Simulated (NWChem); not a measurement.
```csv
,SMILES,formula,geometry optimised at
A,[CH3][Mg][SiH3],CH6MgSi,B3LYP/6-31G* (spherical d)
B,C[SiH](Cl)C,C2H7ClSi,PBE0/def2-SVP
C,[N](=C=O)[In]([F])[F],CF2InNO,PBE0/def2-SVP
D,[CH3][Al]([OH])[N]=C=O,C2H4AlNO2,PBE0/def2-SVP
```

Rank by dipole moment, lowest first, as NWChem gives it at PBE0/def2-SVP; def2 core potentials past Kr. Flexible species stand in one conformer each, which need not be the lowest.

C (0.23 D), A (1.27 D), D (1.56 D), B (2.15 D)
